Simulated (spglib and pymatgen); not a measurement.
## Cd2P3I: a form to analyse

Space group C2/c (No. 15); a = 8.3886 Å, b = 9.4242 Å, c = 7.6421 Å, α = γ = 90.00°, β = 99.48°

| atom | site | symmetry | x | y | z |
|---|---|---|---|---|---|
| Cd | 8f | 1 | 0.2509 | 0.1440 | 0.2813 |
| P | 4e | 2 | 0.0000 | 0.1939 | 0.7500 |
| P | 8f | 1 | 0.3907 | 0.4554 | 0.0415 |
| I | 4e | 2 | 0.0000 | 0.3805 | 0.2500 |

List the strongest reflections for Cu Kα radiation (λ = 1.54184 Å).

Simulated powder pattern, Cu Kα, λ = 1.54184 Å (kinematic, ideal powder, no thermal factors, no anomalous dispersion; the 30 strongest lines at most, above 1 %, up to 2θ = 90°):

```
2θ (°)  I/Imax (%)          hkl
------  ----------  -----------
17.33           13     (-1 1 1)
22.25          5.2        (021)
23.61           56        (002)
29.19           25        (112)
29.70          100     (-2 2 1)
30.37          7.4        (022)
32.48           55        (221)
33.39          5.8        (131)
33.87          5.0        (310)
36.89           11     (-1 1 3)
38.20           14        (040)
43.41           20     (-2 2 3)
43.76           12        (400)
45.40           21        (042)
46.15          8.0     (-1 3 3)
46.47           16     (-4 0 2)
46.88          5.4        (331)
48.30          9.6        (004)
49.38           18        (223)
53.96          9.1        (402)
55.18          6.0     (-3 1 4)
59.47           10        (440)
59.84          4.7        (134)
61.67          6.0     (-4 4 2)
65.37          5.1     (-2 2 5)
65.46          6.4        (261)
68.03          4.7        (442)
70.24          5.6     (-6 2 1)
74.76          6.6  (621)+(045)
75.75          5.4     (-6 2 3)
```

Coordinates from mp-29244 of the Materials Project (computed, not measured). Analysis: spglib and pymatgen, 0.01 Å.
